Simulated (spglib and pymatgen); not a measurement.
Simulated powder pattern, Fe Kα, λ = 1.93735 Å (kinematic, ideal powder, no thermal factors, no anomalous dispersion; the 14 strongest lines at most, above 1 %, up to 2θ = 90°):

```
2θ (°)  I/Imax (%)
------  ----------
24.23           22
25.38           17
32.10           14
32.19           14
39.25           40
41.20          100
41.34           99
42.04           17
42.33           49
59.09           32
60.49           25
74.51           16
76.56           21
76.83           21
```

Problem. Which structure gives this pattern?
A) BaGd2PtO5, P4/mbm (No. 127), a = b = 6.6890 Å, c = 5.9627 Å, α = β = γ = 90.00°
B) Gd2NiPtO6, P2₁/c (No. 14), a = 5.3966 Å, b = 5.7718 Å, c = 9.4421 Å, α = γ = 90.00°, β = 124.69°
C) Gd2ZnPtO6, P2₁/c (No. 14), a = 5.3656 Å, b = 5.7689 Å, c = 9.3606 Å, α = γ = 90.00°, β = 124.73°
D) Gd2TiZnO6, P2₁/c (No. 14), a = 5.3990 Å, b = 5.7300 Å, c = 9.3893 Å, α = γ = 90.00°, β = 124.53°

Solution. C, Gd2ZnPtO6, P2₁/c (No. 14), a = 5.3656 Å, b = 5.7689 Å, c = 9.3606 Å, α = γ = 90.00°, β = 124.73°

Other candidates: Gd2TiZnO6, DFT-relaxed, Materials Project mp-1105276; Gd2NiPtO6, DFT-relaxed, Materials Project mp-1212708; BaGd2PtO5, DFT-relaxed, Materials Project mp-19750.

The structure is the DFT-relaxed one (GGA, GGA+U or r2SCAN) of Materials Project entry mp-1212755. Worked out with spglib and pymatgen to 0.01 Å.
